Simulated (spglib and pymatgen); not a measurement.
## Pr2O3 in P-3m1

Space group P-3m1 (No. 164); a = 3.8894 Å, b = 3.8894 Å, c = 6.0592 Å, α = 90.00°, β = 90.00°, γ = 120.00°

```tsv
atom	site	symmetry	x	y	z
Pr	2d	3m.	0.3333	0.6667	0.2472
O	2d	3m.	0.6667	0.3333	0.3544
O	1a	-3m.	0.0000	0.0000	0.0000
```

The cell is strained by -3 % along [111]; perpendicular directions and fractional coordinates are kept.

Problem. Give the symmetry of the changed crystal and its independent sites.

Solution. Triclinic, point group -1 (order 2, from 12), Pearson symbol aP5. (No energy is implied.) Sites in one of the equivalent settings:

Space group P-1 (No. 2); a = 3.856 Å, b = 3.881 Å, c = 5.931 Å, α = 89.21°, β = 88.41°, γ = 60.22°

```json
[
 {"atom": "Pr", "site": "2i", "symmetry": "1", "x": "0.3333", "y": "0.3333", "z": "0.2472"},
 {"atom": "O", "site": "2i", "symmetry": "1", "x": "0.3333", "y": "0.3333", "z": "0.6455"},
 {"atom": "O", "site": "1a", "symmetry": "-1", "x": "0.0000", "y": "0.0000", "z": "0.0000"}
]
```

Coordinates from mp-2063 of the Materials Project (computed, not measured). Worked out with spglib and pymatgen to 0.01 Å.
